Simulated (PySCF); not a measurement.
Gas-phase reaction: N₂ + Si₂H₆ → 2 H₂SiNH

Energies from PySCF, thermal terms from the rigid-rotor harmonic-oscillator model, ideal gas at 1 bar. † marks an energy on the PBE0/def2-TZVP geometry and frequencies; other levels use their own. MP2 freezes the core. All species are closed-shell singlets. H₂SiNH: computed as isolated molecules; such fragments, hydroxides, amides, oligomers or adducts are transient or little studied in the gas. MP2 isn't extrapolated to the basis-set limit; its ΔH°(298 K) is 312.1 kJ in def2-SVP and 252.1 kJ in def2-TZVPP. The harmonic model lacks anharmonicity and excited electronic states, which grow with temperature; levels with a mode under 35 cm⁻¹ are left out. Internal rotation in Si₂H₆ is treated as a harmonic vibration of one conformer, which makes the entropy rough.

```tsv
level	ΔE electronic, kJ	ΔH°(298 K), kJ	ΔS°(298 K), J/K	ΔG°(800 K), kJ
BLYP/def2-TZVP†	222	232	26	213
MP2/def2-TZVPP†	242	252	26	233
PBE/def2-SVP	259	268	25	250
PBE/def2-TZVP†	229	239	26	220
PBE0/def2-QZVP†	242	252	26	233
PBE0/def2-SVP†	283	293	26	274
```
ΔH° is lowest at BLYP/def2-TZVP† and highest at PBE0/def2-SVP†. No reference value is set beside these.
